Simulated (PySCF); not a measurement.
Gas-phase reaction: ZrOCl₂ + O₃ → ZrO₂ + 2 ClO

Method: PySCF energies (xtb for GFN2) plus ideal-gas RRHO corrections (1 bar). S°(298 K) at PBE0/def2-TZVP differs from the NASA 1993 table for ZrO₂ (-6 J/mol/K); whether the harmonic model or the table's entry is off was not settled. † marks an energy on the PBE0/def2-TZVP geometry and frequencies; other levels use their own. Open shells (unrestricted): ClO (multiplicity 2, electronic degeneracy 4); the rest are closed-shell singlets. GFN2 has no spin-polarisation term. Spin-orbit splitting is ignored; it lowers the true energy and changes the entropy of ClO. Zr: scalar-relativistic def2 core potential, no spin-orbit coupling. ZrOCl₂: computed as isolated molecules; such fragments, hydroxides, amides, oligomers or adducts are transient or little studied in the gas. The harmonic model lacks anharmonicity and excited electronic states, which grow with temperature; levels with a mode under 35 cm⁻¹ are left out. Strong static correlation: O₃. Soft modes under 120 cm⁻¹ make the harmonic entropy rough for ZrOCl₂.

```json
[
 {"level": "GFN2-xTB", "ΔE electronic, kJ": "622", "ΔH°(298 K), kJ": "613", "ΔS°(298 K), J/K": "150", "ΔG°(1600 K), kJ": "377"},
 {"level": "PBE/def2-TZVP†", "ΔE electronic, kJ": "383", "ΔH°(298 K), kJ": "375", "ΔS°(298 K), J/K": "143", "ΔG°(1600 K), kJ": "152"},
 {"level": "PBE0/def2-SVP†", "ΔE electronic, kJ": "445", "ΔH°(298 K), kJ": "437", "ΔS°(298 K), J/K": "143", "ΔG°(1600 K), kJ": "214"},
 {"level": "PBE0/def2-TZVP", "ΔE electronic, kJ": "370", "ΔH°(298 K), kJ": "362", "ΔS°(298 K), J/K": "143", "ΔG°(1600 K), kJ": "138"},
 {"level": "ωB97X-V/def2-TZVP†", "ΔE electronic, kJ": "385", "ΔH°(298 K), kJ": "377", "ΔS°(298 K), J/K": "143", "ΔG°(1600 K), kJ": "154"}
]
```
ΔH° is lowest at PBE0/def2-TZVP and highest at GFN2-xTB. No reference value is set beside these.
